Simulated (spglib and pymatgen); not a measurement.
# MgNi$_{3}$C: a form to analyse

```yaml
crystal:
  lattice:
    - [3.78359, 0.00000, 0.00000]
    - [0.00000, 3.78359, 0.00000]
    - [0.00000, 0.00000, 3.78359]
  atoms:
    - { symbol: Mg, position: [0.00000, 0.00000, 0.00000] }
    - { symbol: Ni, position: [0.00000, 0.50000, 0.50000] }
    - { symbol: Ni, position: [0.50000, 0.00000, 0.50000] }
    - { symbol: Ni, position: [0.50000, 0.50000, 0.00000] }
    - { symbol: C, position: [0.50000, 0.50000, 0.50000] }
```

Q: Give the reciprocal lattice vectors (with 2π) and the volume of the Brillouin zone.

A: rows in 1/Å:
```
1.6606  0.0000  0.0000
0.0000  1.6606  0.0000
0.0000  0.0000  1.6606
```

Zone volume 4.580 Å⁻³.

Q: Reduce the Γ-centred 12×12×12 Monkhorst–Pack mesh by symmetry and time reversal: how many points are left?

A: 84 of 1728.

Coordinates from mp-10700 of the Materials Project (computed, not measured). Worked out with spglib and pymatgen to 0.01 Å.
